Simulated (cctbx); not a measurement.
## A crystallographic session in cctbx: CdNiO3

Library: cctbx 2025.11. The data are simulated by the first script.

## 1. Simulate the data

run.py:

```python
from cctbx import adptbx, crystal, miller, sgtbx, xray
from cctbx.array_family import flex
from iotbx.shelx import hklf
from scitbx import matrix
import scitbx.random

cs = crystal.symmetry(unit_cell=(5.219, 5.336, 3.8, 90, 91.25, 90), space_group_symbol='Hall: C 2y')  # C2
atoms = [  # label, site, U (iso, or U11 U22 U33 U12 U13 U23 in A^2), occupancy
    ("Cd1", (0.5, 0.0039, 0), (0.0059, 0.0057, 0.0032, 0.0000, -0.0001, 0.0000), 1),
    ("Ni1", (0.5, 0.496, 0.5), (0.0075, 0.0054, 0.0081, 0.0000, 0.0018, 0.0000), 1),
    ("O1", (0.5, 0.5236, 0), (0.0097, 0.0158, 0.0138, 0.0000, 0.0035, 0.0000), 1),
    ("O2", (0.7491, 0.2377, 0.5145), (0.0102, 0.0110, 0.0094, -0.0002, -0.0007, -0.0005), 1),
]
xs = xray.structure(crystal_symmetry=cs)
for label, site, u, occ in atoms:
    u = adptbx.u_cif_as_u_star(cs.unit_cell(), u) if isinstance(u, tuple) else u
    xs.add_scatterer(xray.scatterer(label, site=site, u=u, occupancy=occ))
xs.set_inelastic_form_factors(0.71073, "sasaki")
xs.show_summary()
p1 = xs.expand_to_p1()
ms = miller.build_set(p1, anomalous_flag=True, d_min=0.65)
flex.set_random_seed(641873)
scitbx.random.set_random_seed(641873)
ms = ms.select(flex.random_double(ms.size()) < 0.8)
i = ms.structure_factors_from_scatterers(p1, algorithm="direct").f_calc().as_intensity_array().data()
i = i * 40000 / flex.max(i)
sig = flex.sqrt(i + flex.pow2(0.04 * i) + 8 ** 2)
noise = scitbx.random.variate(scitbx.random.normal_distribution())(i.size())
data = ms.array(data=i + sig * noise, sigmas=sig).set_observation_type_xray_intensity()
with open("data.hkl", "w") as f:
    data.export_as_shelx_hklf(f)
print("reflections written:", data.size(), " <I/sigma> = %.1f" % flex.mean(data.data() / data.sigmas()))
for h, a, b in list(data.sort("data"))[:12]:
    print("%4d%4d%4d %9.1f %7.1f" % (h + (a, b)))
```

```console
$ python run.py
```

```text
Number of scatterers: 4
At special positions: 3
Unit cell: (5.219, 5.336, 3.8, 90, 91.25, 90)
Space group: C 1 2 1 (No. 5)
reflections written: 1299  <I/sigma> = 10.4
   0   0   2   42399.4  1612.5
   0   0  -2   40960.8  1612.5
  -2  -2   0   40543.0  1551.6
   2   2   0   38904.2  1553.2
   1   1  -1   29140.0  1126.6
  -2   0   0   28769.2  1102.8
   1  -1   1   27940.2  1122.9
  -1  -1  -1   27718.8  1122.9
   1   1   1   27696.6  1124.5
   0   2   0   26897.8  1126.5
  -1  -1   1   26875.2  1131.8
   0  -2   0   26750.3  1113.2
```

Run time: 0.24 s on 1 thread of Arm Neoverse V2, with other jobs on the host, peak memory 0.07 GiB.

## 2. Symmetry

run.py:

```python
from cctbx import crystal, sgtbx, statistics
from cctbx.array_family import flex
from iotbx.shelx import hklf

p1 = crystal.symmetry(unit_cell=(5.219, 5.336, 3.8, 90, 91.25, 90), space_group_symbol="P 1")
raw = hklf.reader(file_name="data.hkl").as_miller_arrays(crystal_symmetry=p1, anomalous=True)[0]
print(raw.size(), "reflections to d = %.3f A" % raw.d_min())
isig = raw.data() / raw.sigmas()
print("centring   violations  <I/sigma> of those")
best = "P"
for c in "ABCIRF":
    a = raw.customized_copy(space_group_info=sgtbx.space_group_info("Hall: %s 1" % c)).sys_absent_flags().data()
    m = flex.mean(isig.select(a))
    print("%5s %10d of %5d %8.1f" % (c, (isig.select(a) > 4).count(True), a.count(True), m))
    if (isig.select(a) > 4).count(True) < 0.01 * a.count(True):
        best = c
raw = raw.select(~raw.customized_copy(space_group_info=sgtbx.space_group_info("Hall: %s 1" % best)).sys_absent_flags().data())
isig = raw.data() / raw.sigmas()
rows = []
for s in sgtbx.space_group_symbol_iterator():
    g = sgtbx.space_group(s)
    if g.conventional_centring_type_symbol() != best or not g.is_compatible_unit_cell(p1.unit_cell(), 1e-3, 0.02):
        continue
    rows.append((s, g))
print("Laue class    unique    Rint  (classes that these axes allow; Friedel mates merged)")
rint = {}
for s, g in rows:
    laue = g.build_derived_patterson_group()
    key = laue.type().hall_symbol()
    if key not in rint:
        m = raw.customized_copy(space_group_info=laue.info(), anomalous_flag=False).merge_equivalents()
        rint[key] = m.r_int()
        print("%-14s %6d %7.3f" % (laue.type().lookup_symbol(), m.array().size(), m.r_int()))
floor = min(rint.values())
good = [(s, g) for s, g in rows if rint[g.build_derived_patterson_group().type().hall_symbol()] < 2 * floor + 0.03]
top = max(g.build_derived_patterson_group().order_z() for s, g in good)
print("space group    extra absences  I>4sigma  <I/sigma>")
for s, g in good:
    laue = g.build_derived_patterson_group()
    if laue.order_z() != top:
        continue
    a = raw.customized_copy(space_group_info=g.info()).sys_absent_flags().data()
    a &= ~raw.customized_copy(space_group_info=laue.info()).sys_absent_flags().data()
    bad = (isig.select(a) > 4).count(True)
    if bad <= 0.03 * a.count(True):
        print("%-16s %8d %10d %9s  %s" % (s.universal_hermann_mauguin(), a.count(True), bad, "%.1f" % flex.mean(isig.select(a)) if a.count(True) else "-", "centric" if g.is_centric() else "acentric"))
laue = max(good, key=lambda t: t[1].build_derived_patterson_group().order_z())[1].build_derived_patterson_group()
f = raw.customized_copy(space_group_info=laue.info(), anomalous_flag=False).merge_equivalents().array().eliminate_sys_absent().f_sq_as_f()
f.set_observation_type_xray_amplitude()
bins = max(3, min(8, f.size() // 12))
f.setup_binner(n_bins=bins)
w = statistics.wilson_plot(f, {e: n / laue.order_z() for e, n in {'Cd': 2.0, 'Ni': 2.0, 'O': 6.0}.items()}, e_statistics=True)
print("Wilson B = %.2f A^2   <|E^2-1|> = %.3f (0.968 centric, 0.736 acentric)   E^2>4: %.1f %%" % (w.wilson_b, w.mean_e_sq_minus_1, w.percent_e_sq_gt_2))
print("shell (A)         n   <I/sigma>")
m = raw.customized_copy(space_group_info=laue.info(), anomalous_flag=False).merge_equivalents().array().eliminate_sys_absent()
for b in m.setup_binner(n_bins=bins).range_used():
    sel = m.binner().selection(b)
    print("%5.2f - %4.2f %6d %8.1f" % (min(m.binner().bin_d_range(b)[0] if m.binner().bin_d_range(b)[0] > 0 else 99, 99), m.binner().bin_d_range(b)[1], sel.count(True), flex.mean((m.data() / m.sigmas()).select(sel))))
```

```console
$ python run.py
```

```text
1299 reflections to d = 0.650 A
centring   violations  <I/sigma> of those
    A        324 of   658      8.9
    B        324 of   648      9.0
    C          0 of   658     -0.1
    I        318 of   642     10.7
    R        418 of   849     10.3
    F        324 of   982      5.9
Laue class    unique    Rint  (classes that these axes allow; Friedel mates merged)
C 1 2/m 1         216   0.027
space group    extra absences  I>4sigma  <I/sigma>
C 1 2 1                 0          0         -  acentric
C 1 m 1                 0          0         -  acentric
C 1 2/m 1               0          0         -  centric
Wilson B = 0.59 A^2   <|E^2-1|> = 0.754 (0.968 centric, 0.736 acentric)   E^2>4: 0.0 %
shell (A)         n   <I/sigma>
 3.80 - 1.29     28     33.5
 1.29 - 1.03     30     31.2
 1.03 - 0.90     26     33.6
 0.90 - 0.82     32     32.5
 0.82 - 0.76     18     34.8
 0.76 - 0.72     35     32.7
 0.72 - 0.68     29     29.3
 0.68 - 0.65     18     27.6
```

Time: 0.24 s.

## 3. Patterson map

run.py:

```python
from cctbx import crystal, maptbx
from iotbx.shelx import hklf

cs = crystal.symmetry(unit_cell=(5.219, 5.336, 3.8, 90, 91.25, 90), space_group_symbol='Hall: C 2y')  # C2
raw = hklf.reader(file_name="data.hkl").as_miller_arrays(crystal_symmetry=cs, anomalous=True)[0]
merged = raw.eliminate_sys_absent().merge_equivalents()
fo2 = merged.array().set_observation_type_xray_intensity()
f = fo2.average_bijvoet_mates().f_sq_as_f()
pm = f.patterson_map(symmetry_flags=maptbx.use_space_group_symmetry, sharpening=True, resolution_factor=0.25)
peaks = pm.peak_search(parameters=maptbx.peak_search_parameters(min_distance_sym_equiv=0.4, max_clusters=14)).all()
top = peaks.heights()[0]
print("Patterson group", f.patterson_symmetry().space_group_info())
print("      u       v       w   height  length (A)")
for x, h in zip(peaks.sites(), peaks.heights()):
    y = [t - round(t) for t in x]
    print("%7.3f %7.3f %7.3f %8.1f %8.2f" % (x + (1000 * h / top, cs.unit_cell().length(y))))
```

```console
$ python run.py
```

```text
Patterson group C 1 2/m 1
      u       v       w   height  length (A)
  0.000   0.000   0.000   1000.0     0.00
  0.000   0.500   0.500    761.3     3.28
  0.250   0.250   0.500    105.9     2.64
  0.000   0.500   0.000     81.5     2.67
  0.250   0.250   0.000     55.5     1.87
  0.207   0.500   0.004     51.8     2.88
  0.000   0.285   0.000     51.1     1.52
  0.000   0.217   0.500     49.7     2.22
  0.217   0.000   0.508     46.3     2.21
 -0.010   0.350   0.365     45.4     2.33
  0.000   0.055   0.414     44.3     1.60
  0.147   0.141   0.291     43.7     1.53
  0.148   0.500   0.364     41.9     3.09
  0.002   0.060   0.240     41.8     0.97
```

Time: 0.24 s.

## 4. Charge flipping

run.py:

```python
import itertools
from cctbx import crystal, maptbx
from cctbx.array_family import flex
from iotbx.shelx import hklf
from smtbx.ab_initio import charge_flipping as cf

cs = crystal.symmetry(unit_cell=(5.219, 5.336, 3.8, 90, 91.25, 90), space_group_symbol='Hall: C 2y')  # C2
raw = hklf.reader(file_name="data.hkl").as_miller_arrays(crystal_symmetry=cs, anomalous=True)[0]
merged = raw.eliminate_sys_absent().merge_equivalents()
fo2 = merged.array().set_observation_type_xray_intensity()
f = fo2.average_bijvoet_mates().f_sq_as_f().resolution_filter(d_min=0.8)
p1 = f.expand_to_p1()
p1.setup_binner_counting_sorted(reflections_per_bin=max(40, p1.size() // 12))
work = p1.array(data=p1.data() / p1.amplitude_quasi_normalisations().data())
flex.set_random_seed(13572)
it = cf.weak_reflection_improved_iterator(delta=None, weak_reflection_fraction=0.2)
it.start(work, phases=flex.random_double(p1.size()) * 6.2832, f_000=0)
it.delta = 1.1 * it.rho_map.sigma()
print("cycle      R  skewness")
for n, st in enumerate(itertools.islice(it, 150)):
    if n % 12 == 0:
        print("%5d %6.3f %8.2f" % (n, st.r1_factor(), st.rho_map.skewness()))
rho = p1.phase_transfer(it.f_calc).fft_map().apply_volume_scaling()
polish = cf.low_density_elimination_iterator(constant_rho_c=rho.sigma())
polish.start(f_obs=p1, phases=it.f_calc, f_000=0)
for _ in range(8):
    next(polish)
print("origin shift          correlation  skewness")
maps = []
for fc, shift, cc in itertools.islice(cf.f_calc_symmetrisations(f, polish.f_calc, 0), 4):
    m = f.phase_transfer(fc).fft_map(symmetry_flags=maptbx.use_space_group_symmetry, resolution_factor=0.25).apply_sigma_scaling()
    maps.append((m.skewness(), cc, m))
    print("%6.3f %6.3f %6.3f %10.3f %9.2f" % (tuple(shift) + (cc, m.skewness())))
skew, cc, m = max((t for t in maps if t[1] > maps[0][1] - 0.04), key=lambda t: t[0])
print("taken: symmetry correlation %.3f, skewness %.2f" % (cc, skew))
peaks = m.peak_search(parameters=maptbx.peak_search_parameters(min_distance_sym_equiv=0.9, max_clusters=9)).all()
sps = cs.special_position_settings(min_distance_sym_equiv=0.5)
print("peak      x       y       z  mult  height/sigma")
for k, (x, h) in enumerate(zip(peaks.sites(), peaks.heights())):
    ss = sps.site_symmetry(x)
    print("Q%-3d %7.4f %7.4f %7.4f %4d %8.1f" % ((k + 1,) + tuple(t % 1 for t in ss.exact_site()) + (ss.multiplicity(), h)))
```

```console
$ python run.py
```

```text
cycle      R  skewness
    0  0.509     0.25
   12  0.435     3.56
   24  0.437     3.48
   36  0.436     3.62
   48  0.435     3.66
   60  0.434     3.03
   72  0.434     3.71
   84  0.434     3.52
   96  0.427     3.52
  108  0.401     3.23
  120  0.412     3.27
  132  0.418     3.32
  144  0.425     3.50
origin shift          correlation  skewness
 0.009  0.000  0.412      0.913      2.69
 0.259  0.000  0.164      0.912      3.24
 0.009  0.000  0.412      0.913      2.69
 8.259  0.000  2.664      0.912      3.24
taken: symmetry correlation 0.912, skewness 3.24
peak      x       y       z  mult  height/sigma
Q1    0.0000  0.5812  0.5000    2     11.6
Q2    0.0000  0.0735  0.0000    2      7.1
Q3    0.2112  0.2973  0.0083    4      5.2
Q4    0.1659  0.7677  0.4870    4      3.3
Q5    0.0000  0.9843  0.5000    2      3.0
Q6    0.0000  0.4370  0.0000    2      2.4
Q7    0.2398  0.4516  0.2193    4      2.0
Q8    0.0588  0.0577  0.7099    4      1.8
Q9    0.0838  0.5555  0.2190    4      1.7
```

Time: 0.27 s.

## 5. Refinement (model from the peaks)

run.py:

```python
import math
from cctbx import adptbx, crystal, maptbx, sgtbx, xray
from cctbx.array_family import flex
from cctbx.xray import observations
from iotbx.shelx import hklf
from scitbx.lstbx import normal_eqns_solving
from smtbx import absolute_structure, utils
from smtbx.refinement import constraints, least_squares

cs = crystal.symmetry(unit_cell=(5.219, 5.336, 3.8, 90, 91.25, 90), space_group_symbol='Hall: C 2y')  # C2
atoms = [  # label, site, U (iso, or U11 U22 U33 U12 U13 U23 in A^2), occupancy
    ("Ni1", (0, 0.5812, 0.5), 0.0200, 1),
    ("Cd1", (0, 0.0735, 0), 0.0200, 1),
    ("O1", (0.2112, 0.2973, 0.0083), 0.0200, 1),
    ("O2", (0, 0.9843, 0.5), 0.0200, 1),
]
xs = xray.structure(crystal_symmetry=cs)
for label, site, u, occ in atoms:
    u = adptbx.u_cif_as_u_star(cs.unit_cell(), u) if isinstance(u, tuple) else u
    xs.add_scatterer(xray.scatterer(label, site=site, u=u, occupancy=occ))
xs.set_inelastic_form_factors(0.71073, "sasaki")
raw = hklf.reader(file_name="data.hkl").as_miller_arrays(crystal_symmetry=cs, anomalous=True)[0]
merged = raw.eliminate_sys_absent().merge_equivalents()
fo2 = merged.array().set_observation_type_xray_intensity()
print("Rint %.3f, %d unique reflections to %.2f A" % (merged.r_int(), fo2.size(), fo2.d_min()))
for sc in xs.scatterers():
    sc.flags.set_grad_site(True)
    sc.flags.set_grad_u_aniso(sc.flags.use_u_aniso())
    sc.flags.set_grad_u_iso(sc.flags.use_u_iso())
obs = fo2.as_xray_observations()
extra = {}
rep = constraints.reparametrisation(xs, [], utils.connectivity_table(xs), **extra)
ls = least_squares.crystallographic_ls(obs, rep, weighting_scheme=least_squares.mainstream_shelx_weighting(a=0, b=0))
print("cycle     R1     wR2    GooF  max shift (A)")
for cycle in range(6):
    ls.build_up()
    r1, wr2, goof = ls.r1_factor(cutoff_factor=2)[0], ls.wR2(), ls.goof()
    old = xs.sites_cart()
    normal_eqns_solving.levenberg_marquardt_iterations(ls, n_max_iterations=3, tau=0.0001, step_threshold=1e-7)
    big = flex.max((xs.sites_cart() - old).norms())
    print("%4d %7.4f %7.4f %7.3f %9.5f" % (cycle + 1, r1, wr2, goof, big))
    ls.build_up(objective_only=True)
    if abs(ls.wR2() - wr2) < 5e-5 and big < 5e-4:
        break
ls.build_up()
print("final R1 %.4f wR2 %.4f GooF %.3f  parameters %d  data/parameter %.1f" % (ls.r1_factor(cutoff_factor=2)[0], ls.wR2(), ls.goof(), ls.n_parameters, fo2.size() / ls.n_parameters))
cov = ls.covariance_matrix_and_annotations()
su = dict(zip(cov.annotations, (math.sqrt(max(v, 0)) for v in cov.matrix.matrix_packed_u_diagonal())))
a2 = cs.unit_cell().reciprocal_parameters()[0] ** -2
print("atom        x        y        z      Ueq    occ   su(xyz)  su(Uiso or U11)")
for sc in xs.scatterers():
    s = max(su.get(sc.label + k, 0) for k in (".x", ".y", ".z"))
    npd = "" if sc.is_positive_definite_u(cs.unit_cell()) else "  NPD"
    print("%-5s %8.5f %8.5f %8.5f %8.4f %6.3f %8.5f %7.4f%s" % ((sc.label,) + sc.site + (sc.u_iso_or_equiv(cs.unit_cell()), sc.occupancy, s, su.get(sc.label + ".uiso", su.get(sc.label + ".u11", 0) * a2), npd)))
fo = fo2.f_sq_as_f()
fc = fo.structure_factors_from_scatterers(xs, algorithm="direct").f_calc()
diff = fo.f_obs_minus_f_calc(1 / math.sqrt(ls.scale_factor()), fc).average_bijvoet_mates()
m = diff.fft_map(symmetry_flags=maptbx.use_space_group_symmetry, resolution_factor=0.25).apply_volume_scaling()
print("difference map: max %.2f min %.2f rms %.2f" % (m.statistics().max(), m.statistics().min(), m.statistics().sigma()))
peaks = m.peak_search(parameters=maptbx.peak_search_parameters(min_distance_sym_equiv=0.6, max_clusters=5)).all()
near = xs.closest_distances(peaks.sites(), distance_cutoff=4)
sps = cs.special_position_settings(min_distance_sym_equiv=0.5)
for k, (x, h) in enumerate(zip(peaks.sites(), peaks.heights())):
    ss = sps.site_symmetry(x)
    print("Q%-3d %7.4f %7.4f %7.4f %4d %7.2f  %.2f A from %s" % ((k + 1,) + tuple(t % 1 for t in ss.exact_site()) + (ss.multiplicity(), h, near.smallest_distances[k], xs.scatterers()[near.i_seqs[k]].label)))
```

```console
$ python run.py
```

```text
Rint 0.021, 385 unique reflections to 0.65 A
cycle     R1     wR2    GooF  max shift (A)
   1  0.3420  0.6889  18.231   0.02459
   2  0.1540  0.3847  10.180   0.00414
   3  0.1529  0.3835  10.147   0.00469
   4  0.1519  0.3821  10.110   0.00546
   5  0.1509  0.3803  10.064   0.00621
   6  0.1500  0.3782  10.008   0.00633
final R1 0.1495 wR2 0.3759 GooF 9.948  parameters 10  data/parameter 38.5
atom        x        y        z      Ueq    occ   su(xyz)  su(Uiso or U11)
Ni1    0.00000  0.57156  0.50000   0.0001  1.000  0.00261  0.0011
Cd1    0.00000  0.07684  0.00000   0.0001  1.000  0.00079  0.0008
O1     0.20994  0.29586  0.00930   0.0308  1.000  0.01503  0.0102
O2     0.00000  0.98349  0.50000   0.0258  1.000  0.01187  0.0111
difference map: max 41.51 min -13.66 rms 3.29
Q1    0.0000  0.0814  0.0000    2   41.54  0.02 A from Cd1
Q2    0.0000  0.5830  0.0000    2   27.53  1.88 A from O1
Q3    0.2516  0.3340  0.4989    4   26.98  1.52 A from O2
Q4    0.0000  0.5483  0.5000    2   17.21  0.12 A from Ni1
Q5    0.2460  0.9970  0.4898    4    3.66  1.29 A from O2
```

Time: 0.57 s.

Figures of merit this high mean that the model is still wrong or incomplete.

## 6. Refinement (anisotropic displacement)

run.py, as its changes from the last script of this kind:

```diff
@@ -12,4 +12,4 @@
-    ("Ni1", (0, 0.5812, 0.5), 0.0200, 1),
-    ("Cd1", (0, 0.0735, 0), 0.0200, 1),
-    ("O1", (0.2112, 0.2973, 0.0083), 0.0200, 1),
-    ("O2", (0, 0.9843, 0.5), 0.0200, 1),
+    ("Ni1", (0, 0.57156, 0.5), 0.0030, 1),
+    ("Cd1", (0, 0.07684, 0), 0.0030, 1),
+    ("O1", (0.20994, 0.29586, 0.0093), 0.0308, 1),
+    ("O2", (0, 0.98349, 0.5), 0.0258, 1),
@@ -21,0 +22 @@
+xs.convert_to_anisotropic()
@@ -35 +36 @@
-for cycle in range(6):
+for cycle in range(8):
@@ -39 +40 @@
-    normal_eqns_solving.levenberg_marquardt_iterations(ls, n_max_iterations=3, tau=0.0001, step_threshold=1e-7)
+    normal_eqns_solving.levenberg_marquardt_iterations(ls, n_max_iterations=3, tau=1e-06, step_threshold=1e-7)
@@ -54,0 +56,4 @@
+fc = fo2.structure_factors_from_scatterers(xs, algorithm="direct").f_calc()
+absolute_structure.flack_analysis(xs, fo2.as_xray_observations()).show()
+h = absolute_structure.hooft_analysis(fo2, fc, scale_factor=ls.scale_factor())
+print("Hooft y: %.3f(%.0f)  Bijvoet pairs: %d" % (h.hooft_y, 1000 * h.sigma_y, h.n_bijvoet_pairs))
@@ -60 +65 @@
-peaks = m.peak_search(parameters=maptbx.peak_search_parameters(min_distance_sym_equiv=0.6, max_clusters=5)).all()
+peaks = m.peak_search(parameters=maptbx.peak_search_parameters(min_distance_sym_equiv=0.6, max_clusters=6)).all()
```

```console
$ python run.py
```

```text
Rint 0.021, 385 unique reflections to 0.65 A
cycle     R1     wR2    GooF  max shift (A)
   1  0.1517  0.4054  10.934   0.07550
   2  0.1058  0.2773   7.478   0.09135
   3  0.0982  0.2619   7.065   0.11013
   4  0.0953  0.2588   6.980   0.09761
   5  0.0934  0.2569   6.929   0.03776
   6  0.0927  0.2563   6.914   0.01027
   7  0.0925  0.2561   6.908   0.01072
   8  0.0923  0.2560   6.904   0.01081
final R1 0.0923 wR2 0.2559 GooF 6.901  parameters 24  data/parameter 16.0
atom        x        y        z      Ueq    occ   su(xyz)  su(Uiso or U11)
Ni1    0.00000  0.56904  0.50000   0.0020  1.000  0.00326  0.0013  NPD
Cd1    0.00000  0.08005  0.00000   0.0032  1.000  0.00175  0.0008
O1     0.26070  0.28129  0.03676   1.4733  1.000  0.17331  2.9265  NPD
O2     0.00000  0.91334  0.50000   0.7271  1.000  0.04209  1.9437
Flack x: 0.2(2)
Hooft y: 0.143(37)  Bijvoet pairs: 169
difference map: max 23.99 min -3.95 rms 2.00
Q1    0.0000  0.5859  0.0000    2   24.01  1.64 A from O1
Q2    0.2501  0.3335  0.5004    4   23.66  1.37 A from O2
Q3    0.0000  0.0858  0.0000    2   17.92  0.03 A from Cd1
Q4    0.0000  0.5246  0.5000    2    3.84  0.24 A from Ni1
Q5    0.2542  0.2994  0.0149    4    2.99  0.13 A from O1
Q6    0.0000  0.0191  0.5000    2    2.57  0.56 A from O2
```

It took 0.73 s on 1 thread of Arm Neoverse V2, with other jobs on the host, peak memory 0.09 GiB.

Figures of merit this high mean that the model is still wrong or incomplete.

[Logs are printed without paths, hosts, clocks, repeated set-up lines and the standing remarks that a program may print on its own settings, such as how far it seeks lower states.]
